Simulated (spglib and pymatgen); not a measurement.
Input:

```
CELL_PARAMETERS angstrom
      5.33703     0.00000     0.00000
      0.00000     5.33703     0.00000
      0.00000     0.00000     3.60436
ATOMIC_POSITIONS crystal
  Tb 0.50000 0.50000 0.00000
  Tb 0.00000 0.00000 0.00000
  B  0.63651 0.13651 0.50000
  B  0.36349 0.86349 0.50000
  B  0.86349 0.63651 0.50000
  B  0.13651 0.36349 0.50000
  C  0.66214 0.83786 0.50000
  C  0.33786 0.16214 0.50000
  C  0.16214 0.66214 0.50000
  C  0.83786 0.33786 0.50000
```

### Question
What is the symmetry of this crystal? Give space group, standard cell and sites.

### Answer
Tetragonal, point group 4/mmm, Pearson symbol tP10; the primitive cell holds 10 atoms. Sites, in one of the equivalent choices of origin:

Space group P4/mbm (No. 127); a = 5.3370 Å, b = 5.3370 Å, c = 3.6044 Å, α = 90.00°, β = 90.00°, γ = 90.00°

```tsv
atom	site	symmetry	x	y	z
Tb	2a	4/m..	0.0000	0.0000	0.0000
B	4h	m.2m	0.1365	0.3635	0.5000
C	4h	m.2m	0.3379	0.1621	0.5000
```

Structure: Materials Project mp-10854, relaxed with DFT. By spglib and pymatgen, symprec 0.01 Å.
